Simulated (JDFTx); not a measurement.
ZrCd(001) slab cut from bulk ZrCd (space group P4/nmm, indices of the conventional cell, lattice of the Materials Project entry mp-1017540, not re-optimised): 4 atoms in 4 planes, a 1x1 cell of 9.63 Å² (|a| = 3.103, |b| = 3.103 Å), 6.9 Å between the outermost planes, Cd outermost, slab composition Zr2Cd2, cell height 22.9 Å, 8×8×1 k mesh, Fermi smearing 0.01 Ha, no spin polarisation. Whether this polymorph is the ambient one wasn't checked. Neither spin polarisation nor a larger cell was tried.

Profiles through the double layer of this slab, charged, in CANDLE, water, 0.5 M KF; PBE, GBRV ultrasoft potentials, plane waves to 20/100 Ha, JDFTx (a modified build). z is the height above the outermost atoms, φ the plane-averaged electrostatic potential energy of an electron (zero in the bulk liquid), ρ_b the bound charge of solvent and ions, s the cavity shape function (0 in the solid, 1 in the liquid).

```
z (Å)  n (e/Å³)     s  φ (eV)  ρ_b (10⁻³ e/Å³)
-----  --------  ----  ------  ---------------
1.01     0.1054  0.00  -2.483            -0.06
1.48     0.0281  0.00  -1.152            -2.49
1.95     0.0079  0.01  -0.270            -8.67
2.41     0.0022  0.14  -0.090            -1.46
2.88     0.0006  0.41  -0.064             0.30
3.35     0.0002  0.71  -0.053             0.11
3.81     0.0001  0.94  -0.046             0.03
4.28     0.0000  1.00  -0.042             0.01
4.75     0.0000  1.00  -0.037             0.00
5.22     0.0000  1.00  -0.033            -0.01
5.68     0.0000  1.00  -0.030            -0.01
6.15     0.0000  1.00  -0.027            -0.01
6.62     0.0000  1.00  -0.024            -0.01
7.09     0.0000  1.00  -0.022            -0.01
7.55     0.0000  1.00  -0.019            -0.01
```

Q: Is the electrode positively or negatively charged, and roughly by how much?

A: Positively: σ = 9.2 μC/cm² per face. The liquid's bound charge is of the opposite sign overall, and far from the surface φ decays with the screening length (4.3 Å).
